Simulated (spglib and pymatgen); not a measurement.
Zn$_{3}$PBr$_{3}$: monoclinic, a = 6.5971 Å, b = 4.0066 Å, c = 6.9334 Å, α = 90.00°, β = 90.63°, γ = 90.00°.

Q: Give the spacings of the planes (2 -1 3) and (3 -1 2) and the angle between them.

A: d(2 -1 3) = 1.704 Å, d(3 -1 2) = 1.678 Å, angle between normals 20.2°; both lie in the zone [151].

Q: Give the spacings of the planes (-1 -1 3) and (2 1 -1) and the angle between them.

A: d(-1 -1 3) = 1.921 Å, d(2 1 -1) = 2.397 Å, angle between normals 141.1°; both lie in the zone [-2 5 1].

Q: Compute d for (2 -1 -1) and (-1 0 3) and their interplanar angle.

A: d(2 -1 -1) = 2.397 Å, d(-1 0 3) = 2.189 Å, angle between normals 124.0°; both lie in the zone [-3 -5 -1].

Coordinates from mp-1215629 of the Materials Project (computed, not measured). (spglib and pymatgen; tolerance 0.01 Å.)
